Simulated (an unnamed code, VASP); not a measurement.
# NaInTe: VASP beside the unnamed code

One calculation is typed for both programs; each brings its own data sets and cutoff. How far apart do they land? The cell is invented: other elements were put on sites of a known structure type. It may not be a known or stable phase. The cell is taken from a series of VASP runs on this material, whose earlier steps may have relaxed, scaled or displaced it; both programs get it as it stands.

Method: plane waves, with VASP 6.6.1 beside it; single point at PBE, in the unnamed code.

## Step 1: Starting point

It takes space group P-6m2 (No. 187, hexagonal). The conventional cell has a = 5.138 Å, b = 5.138 Å, c = 4.093 Å, α = 90.00°, β = 90.00°, γ = 120.00°. Nearest to Na lie 3 In at 2.97 Å and 6 Te at 3.60 Å. In has 3 Na at 2.97 Å and 6 Te at 3.60 Å nearest. Nearest to Te lie 6 Na at 3.60 Å and 6 In at 3.60 Å. Farther neighbours and most contacts between anions are not listed.

## Step 2: VASP: single point, PBE

With cell and atoms fixed, the geometry can't cause a difference; cores, projectors, grids and the points listed under the comparison can.

Lines of VASP's logs that name or quote its potential files are left out.

The input, INCAR:

```
SYSTEM = NaInTe
PREC = Accurate
ENCUT = 400
EDIFF = 1E-06
NELM = 100
ISMEAR = -1
SIGMA = 0.05
LREAL = .FALSE.
ALGO = Normal
GGA = PE
NBANDS = 19
LORBIT = 11
LWAVE = .FALSE.
LCHARG = .TRUE.
ISIF = 2
LELF = .TRUE.
LVHAR = .TRUE.
```

The input, POSCAR:

```
NaInTe
1.0
    5.1382367262      0.0000000005      0.0000000000
   -2.5691183573      4.4498435358      0.0000000000
    0.0000000000      0.0000000000      4.0928384493
Na In Te
1 1 1
Direct
    0.0000000000      0.0000000000      0.5000000000
    0.6666666700      0.3333333300      0.5000000000
    0.3333333300      0.6666666700      0.0000000000
```

The input, KPOINTS:

```
Automatic mesh
0
Gamma
6 6 7
0 0 0
```

Potentials, in the order of the species: Na_pv, In_d and Te (PBE family, release 64).

Started as:

```sh
> mpirun -np 1 vasp_std
```

Numbers of over 12 decimals in the logs are rounded to 6 here.

Log:

```text
[banner, memory and clock lines left out]
running    1 mpi-ranks, on    1 nodes
 distrk:  each k-point on    1 cores,    1 groups
 distr:  one band on    1 cores,    1 groups

 POSCAR found type information on POSCAR NaInTe
 POSCAR found :  3 types and       3 ions
 LDA part: xc-table for (Slater+PW92), standard interpolation
 POSCAR, INCAR and KPOINTS ok, starting setup
 FFT: planning ... GRIDC
 FFT: planning ... GRID_SOFT
 FFT: planning ... GRID
 WAVECAR not read
 entering main loop
       N       E                     dE             d eps       ncg     rms          rms(c)
DAV:   1     0.181845915545E+03    0.18185E+03   -0.11076E+04  1064   0.121E+03
DAV:   2     0.656327742243E+01   -0.17528E+03   -0.17163E+03  1070   0.319E+02
DAV:   3    -0.765914246399E+01   -0.14222E+02   -0.14117E+02  1343   0.103E+02
DAV:   4    -0.803720942272E+01   -0.37807E+00   -0.37784E+00  1205   0.185E+01
DAV:   5    -0.805540860624E+01   -0.18199E-01   -0.18199E-01  1540   0.375E+00    0.314E+00
DAV:   6    -0.781310598437E+01    0.24230E+00   -0.68805E-01  1245   0.448E+00    0.188E+00
DAV:   7    -0.779411708511E+01    0.18989E-01   -0.15330E-01  1361   0.152E+00    0.865E-01
DAV:   8    -0.779185672247E+01    0.22604E-02   -0.23474E-02  1190   0.103E+00    0.184E-01
DAV:   9    -0.779112288321E+01    0.73384E-03   -0.71369E-03  1247   0.479E-01    0.114E-01
DAV:  10    -0.779114049929E+01   -0.17616E-04   -0.74993E-04  1394   0.144E-01    0.963E-02
DAV:  11    -0.779118039113E+01   -0.39892E-04   -0.14959E-04  1188   0.638E-02    0.312E-02
DAV:  12    -0.779116063661E+01    0.19755E-04   -0.11354E-04  1198   0.424E-02    0.162E-02
DAV:  13    -0.779116086300E+01   -0.22639E-06   -0.61962E-06   969   0.131E-02
   1 F= -.77911609E+01 E0= -.77894878E+01  d E =-.334610E-02
```

Hardware: 1 MPI rank of AMD EPYC 7R43 (Zen 3), shared host.

OUTCAR, selected parts (step 2):

```text
ion  position               nearest neighbor table
   1  0.000  0.000  0.500-   2 2.97   2 2.97   2 2.97
   2  0.667  0.333  0.500-   1 2.97   1 2.97   1 2.97   3 3.60   3 3.60   3 3.60   3 3.60   3 3.60
                             3 3.60
   3  0.333  0.667  0.000-   2 3.60   2 3.60   2 3.60   2 3.60   2 3.60   2 3.60

  LATTYP: Found a hexagonal cell.
 ALAT       =     5.1382367262
 C/A-ratio  =     0.7965453262

 Subroutine GETGRP returns: Found 12 space group operations
 (whereof 12 operations were pure point group operations)

The static configuration has the point symmetry D_3h.

 Found     28 irreducible k-points:

   k-points           NKPTS =     28   k-points in BZ     NKDIM =     28   number of bands    NBANDS=     19

   dimension x,y,z NGX =    36 NGY =   36 NGZ =   28
   dimension x,y,z NGXF=    72 NGYF=   72 NGZF=   56

   ENCUT  =  400.0 eV  29.40 Ry    5.42 a.u.   8.38  8.38  6.67*2*pi/ulx,y,z

   NELECT =      26.0000    total number of electrons

 k-points in reciprocal lattice and weights: Automatic mesh
   0.00000000  0.00000000  0.00000000       0.004
   0.16666667 -0.00000000  0.00000000       0.024
   0.33333333  0.00000000  0.00000000       0.024
   0.50000000  0.00000000  0.00000000       0.012
   0.16666667  0.16666667  0.00000000       0.024
   0.33333333  0.16666667  0.00000000       0.048
   0.33333333  0.33333333  0.00000000       0.008
   0.00000000  0.00000000  0.14285714       0.008
   0.16666667 -0.00000000  0.14285714       0.048
[...]
0.33333333  0.16666667  0.42857143       0.095
   0.33333333  0.33333333  0.42857143       0.016

 average (electrostatic) potential at core
       1 -46.5109       2 -97.3864       3 -89.7260

 E-fermi :   4.1587

 k-point     1 :       0.0000    0.0000    0.0000
  band No.  band energies     occupation
    ...
      9      -6.6235      2.00000
     10      -0.3224      2.00000
     11       2.3540      2.00000
     12       2.3540      2.00000
     13       3.5364      1.99999
     14       5.5544      0.00000
     15       5.5544      0.00000
     16       7.5853      0.00000
     17       8.4777      0.00000
     18       9.2724      0.00000
    ...

 k-point     2 :       0.1667   -0.0000    0.0000
  band No.  band energies     occupation
    ...
      9      -6.5472      2.00000
     10      -0.7201      2.00000
     11       2.1384      2.00000
     12       2.5753      2.00000
     13       3.6414      1.99994
     14       5.1946      0.00000
     15       6.0418      0.00000
     16       8.3775      0.00000
     17       8.8662      0.00000
     18       9.0838      0.00000
    ...

 k-point     3 :       0.3333    0.0000    0.0000
  band No.  band energies     occupation
    ...
      9      -6.3796      2.00000
     10      -1.3609      2.00000
     11       1.8043      2.00000
     12       2.5772      2.00000
     13       3.8826      1.99205
     14       5.5127      0.00000
     15       7.0377      0.00000
     16       8.1393      0.00000
     17       8.6418      0.00000
     18      10.0190      0.00000
    ...

  Total       -0.0672814     -0.0672814     -0.3506644     -0.0000000     -0.0000000     -0.0000000
  in kB       -1.1519198     -1.1519198     -6.0036971     -0.0000000     -0.0000000     -0.0000000
  external PRESSURE =      -2.7691789 kB  Pullay stress =       0.0000000 kB

  energy-cutoff  :      400.00
  volume of cell :       93.58
      direct lattice vectors                 reciprocal lattice vectors
     5.138236726  0.000000001  0.000000000     0.194619293  0.112363501  0.000000000
    -2.569118357  4.449843536  0.000000000    -0.000000000  0.224727003  0.000000000
     0.000000000  0.000000000  4.092838449     0.000000000  0.000000000  0.244329214

 POSITION                                       TOTAL-FORCE (eV/Angst)
 -----------------------------------------------------------------------------------
      0.00000      0.00000      2.04642         0.000000     -0.000000      0.000000
      2.56912      1.48328      2.04642         0.000000      0.000000      0.000000
     -0.00000      2.96656      0.00000        -0.000000      0.000000      0.000000
 -----------------------------------------------------------------------------------
    total drift:                               -0.000005      0.000003      0.000000

  FREE ENERGIE OF THE ION-ELECTRON SYSTEM (eV)
  ---------------------------------------------------
  free  energy   TOTEN  =        -7.7911608630 eV

  energy  without entropy=       -7.7878147671  energy(sigma->0) =       -7.78948782

 total charge
# of ion       s       p       d       tot
------------------------------------------
    1        0.060   5.978   0.000   6.038
    2        1.144   0.299   9.838  11.282
    3        1.381   1.949   0.010   3.339
--------------------------------------------------
tot          2.585   8.226   9.849  20.659

[... 3 further parts left out ...]
```

The run ends at a pressure of -0.28 GPa.

## Step 3: unnamed code: single point, PBE

The unnamed code runs on its default PAW (the set named soft_2) files.

The same cell, functional, mesh and smearing now go to the unnamed code, which takes its cutoff from its data sets.

The input, input.yaml:

```yaml
crystal:
  lattice:
    - [5.1382367262, 5.0e-10, 0.0]
    - [-2.5691183573, 4.4498435358, 0.0]
    - [0.0, 0.0, 4.0928384493]
  atoms:
    - { symbol: Na, position: [0.0, 0.0, 0.5] }
    - { symbol: In, position: [0.66666667, 0.33333333, 0.5] }
    - { symbol: Te, position: [0.33333333, 0.66666667, 0.0] }
hamiltonian:
  xc: pbe
  pseudopotentials: { kind: paw }
kpoints:
  mp_grid: { grid: [6, 6, 7] }
scf:
  occupations: { method: fermi_dirac, width: 0.05 }
  n_extra_bands: 4
output:
  forces: true
  stress: true
  eigenvalues: true
```

Started as:

```sh
> dft run input.yaml --threads 2 --pin off --max-ram 4608MiB --backend cpu --events-out ev --progress --plain --runs-dir out
```

Log:

```text
Warning: the atoms were moved onto the symmetric positions of the space group found under crystal.symmetry.tolerance 1.0e-5 (fractional; no operation is sought that the atoms, as they stand in a round, miss by more than twice it, and no atom is moved by as much as it), and the run uses the moved positions. Before a round's move an operation carried an atom to 5.14e-8 Å from where it should land, the largest such dist [...]
scf.n_extra_bands = 4 over 19 filled bands (N_el = 38.0): the run solves 23 bands
Engine: dft, x86_64-unknown-linux-gnu
Pseudopotentials: kind: paw
Pseudopotential: Na, paw, valence charge 9, recommended cutoff 420 eV (normal), Na.paw
Pseudopotential: In, paw, valence charge 13, recommended cutoff 420 eV (normal), In.paw
Pseudopotential: Te, paw, valence charge 16, recommended cutoff 420 eV (normal), Te.paw
Functional definition: PBE
  parameter kappa = 0.804
  parameter beta = 0.066725
  exchange = pbe_x(kappa = kappa, mu = beta*pi^2/3)
  correlation = pbe_c(beta = beta)
Crystal: 3 atoms, lattice volume = 93.580 Å³
Basis set: ecut = 420 eV, 1819 PW (Γ), exchange–correlation on 72×72×60 points (8 copies of the dense FFT grid, shifted against one another)
Bands: 23, of which v1, the nominal top of the filled ones, is band 19 counted from 1 (18 counted from 0)
Symmetry: 12 space group operations
Space group: P-6m2 (ITA 187), of the structure as read, at distance tolerance 4.5e-5 Å
k-points: 28 of 252 (time reversal used)
Non-local potential: Na, projectors of the file, l = 0: 3, l = 1: 2, l = 2: 1
Non-local potential: In, projectors of the file, l = 0: 2, l = 1: 2, l = 2: 2, l = 3: 2
Non-local potential: Te, projectors of the file, l = 0: 2, l = 1: 2, l = 2: 2, l = 3: 2
PAW form: soft (Blöchl's): semilocal exchange-correlation on the pseudo side does not see the compensation charge
PAW one-centre angular grid: Na, 110 points (default); XC on 64 Gauss nodes
PAW one-centre angular grid: In, 590 points (default); XC on 64 Gauss nodes
PAW one-centre angular grid: Te, 590 points (default); XC on 64 Gauss nodes
Initial density: superposition of atomic densities (neutral atoms: chi_scale 0, normalization atom), corrected by the library's trained network
Initial wavefunctions: pseudopotential atomic-orbital guess
Functional: x = pbe(κ = 0.804, μ = 0.219515), c = pbe(β = 0.066725)
SCF iter   1: F=—  HF=-14064.999449 eV  |F-HF|=—  |Δ(HF+E_count)|=         —  Δρ=1.84e-3  dr2=9.59e-3  ethr=1.77e-3  ⟨swp⟩=6.2  Hψ=2888  notcnv=0
preconditioner: auto → Kerker (q_TF=auto, 2.348 Å⁻¹)  [metal: Δε(μ)=0.097 eV  Ē_g=12.166 eV  σ=0.050 eV  W_gap=0.42  n_scr=20 (ndim 8)  ℏωp=17.2 eV  f_vac=0.011  D(μ)=0.32/eV (n_scr^D=0)]
SCF iter   2: F=—  HF=-14064.996843 eV  |F-HF|=—  |Δ(HF+E_count)|=   2.61e-3  Δρ=1.16e-3  dr2=3.48e-3  ethr=2.52e-5  ⟨swp⟩=2.8  Hψ=1340  notcnv=0
SCF iter   3: F=—  HF=-14064.996600 eV  |F-HF|=—  |Δ(HF+E_count)|=   2.43e-4  Δρ=5.60e-4  dr2=5.24e-4  ethr=9.17e-6  ⟨swp⟩=2.9  Hψ=1053  notcnv=0
SCF iter   4: F=—  HF=-14064.996501 eV  |F-HF|=—  |Δ(HF+E_count)|=   9.93e-5  Δρ=2.78e-4  dr2=1.09e-4  ethr=1.38e-6  ⟨swp⟩=2.3  Hψ=829  notcnv=0
SCF iter   5: F=—  HF=-14064.996500 eV  |F-HF|=—  |Δ(HF+E_count)|=   1.17e-6  Δρ=1.30e-4  dr2=1.54e-5  ethr=2.87e-7  ⟨swp⟩=2.0  Hψ=1148  notcnv=0
SCF iter   6: F=—  HF=-14064.996487 eV  |F-HF|=—  |Δ(HF+E_count)|=   1.31e-5  Δρ=5.76e-5  dr2=2.31e-6  ethr=4.06e-8  ⟨swp⟩=2.0  Hψ=1148  notcnv=0
SCF iter   7: F=—  HF=-14064.996486 eV  |F-HF|=—  |Δ(HF+E_count)|=   8.02e-7  Δρ=1.28e-5  dr2=2.14e-7  ethr=6.09e-9  ⟨swp⟩=2.0  Hψ=1177  notcnv=0
SCF iter   8: F=-14064.996486 eV  HF=-14064.996486 eV  |F-HF|=4.64e-8  |Δ(HF+E_count)|=   3.96e-9  Δρ=8.36e-6  dr2=6.22e-8  ethr=2.63e-10  ⟨swp⟩=5.6  Hψ=2460  notcnv=0
SCF 1 converged in 8 iterations: F = -14064.996486 eV  dr2 = 6.22e-8
  greatest PAW one-centre occupation: 0.999 electrons in one spin orbital (limit 2), on the Na atom at site 0 (counted from 0), in its partial waves of l = 0
SCF converged after 8 iterations
Free energy (F): -14064.996486 eV
Harris-Foulkes:  -14064.996486 eV  (|F-HF|=4.64e-8)
Internal energy: -14064.993157 eV  (E = F + TS)
E sigma→0 (E₀):  -14064.994821 eV
Entropy (-TS):   -0.003329 eV (-1.110 meV/atom)
Fermi energy:    6.504815 eV
--- Per-component energies (eV) ---
  E_band       = -558.361149
  E_kinetic    = 539.840292
  E_local      = -3854.646219  (includes V_loc(G=0)·N_el)
  E_nonlocal   = 170.462037
  E_hartree    = 1777.321688
  E_xc         = -379.181739
  E_vxc        = -253.752718  (∫ρ·V_xc dr)
  E_paw        = -9075.161102  (= ΣΔE_a)
  E_vpaw       = -714.890838  (= ΣTr[D̂ρ^β])
  E_aug_tail   = -0.000177  (compensation charges beyond the density's cutoff)
  E_ewald      = -3243.627937
  E_smearing   = -0.003329  (= −TS)
  E_closure    = 0.000000  (closes the sum)
  Σ components = -14064.996486   (vs F -14064.996486, Δ=0.00e0)
--- Forces (eV/Å), atoms counted from 1 ---
  atom   1  Na     0.00000000    -0.00000000    -0.00000000
  atom   2  In     0.00000000     0.00000000     0.00000000
  atom   3  Te    -0.00000000    -0.00000000    -0.00000000
  max |Σ_I F_I| component: 6.01e-17 eV/Å
--- Stress (GPa, compression-positive) ---
       -0.029811       0.000000       0.000000
        0.000000      -0.029811       0.000000
        0.000000       0.000000      -0.506856
  P = ⅓ Tr σ = -0.1888 GPa (-1.888 kbar)
--- Band table (eV; the first three rows and the last of 28) ---
  k-point 0: bands = [... 15 lower, 2.0250, 4.7000, 4.7000, 5.8817, 7.9008, 7.9008, 9.9361, 10.8329]
  k-point 1: bands = [... 15 lower, 1.8723, 4.8219, 4.8219, 5.5533, 8.0050, 8.0050, 9.7859, 10.7798]
  k-point 2: bands = [... 15 lower, 1.3956, 5.1370, 5.1370, 5.3900, 8.2406, 8.2406, 8.5180, 10.9725]
  k-point 27: bands = [... 15 lower, 2.0560, 3.3287, 3.9573, 4.3332, 6.4519, 9.2566, 10.0575, 11.3247]
```

It took 2.3 s on 2 threads of Intel Xeon Platinum 8375C at 2.90GHz (Ice Lake), shared host; peak memory 0.39 GiB; 4.4 s of CPU time.

The run ends at a pressure of -0.19 GPa.

## Step 4: Comparison

Known differences besides the potentials themselves: the data sets hold 38 valence electrons in the unnamed code (default PAW (the set named soft_2) files) and 26 in VASP; the cutoff is 420 eV in the unnamed code and 400 eV in VASP; VASP leaves aspherical gradient terms in its spheres out (LASPH is not set), the unnamed code keeps them. Total energies have different zeros and are not compared.

Both answers:

| quantity | unnamed code | VASP | difference |
| --- | --- | --- | --- |
| pressure (GPa) | -0.19 | -0.28 | +0.09 |

The unnamed code's pressure holds a Pulay correction of 0.02 GPa; VASP's holds none.

## Step 5: What came out

| Quantity | Value |
| --- | --- |
| difference in pressure (single point, PBE) | 0.088 GPa |

**Reading.** The difference in pressure is 0.088 GPa (single point, PBE), within the 1 GPa picked in this series as the mark of a large difference. How closely two codes agree says nothing of how well the functional describes the real material.

[Lines on the potential files, build, host, timing and source positions are cut from VASP's logs without a mark.]

[Logs are printed without paths, hosts, clocks, repeated set-up lines and the standing remarks that a program may print on its own settings, such as how far it seeks lower states.]

[Hosts, paths, dates, database ids (printed as entryN), source tags and the programs' standing remarks are cut or masked in the printed files.]
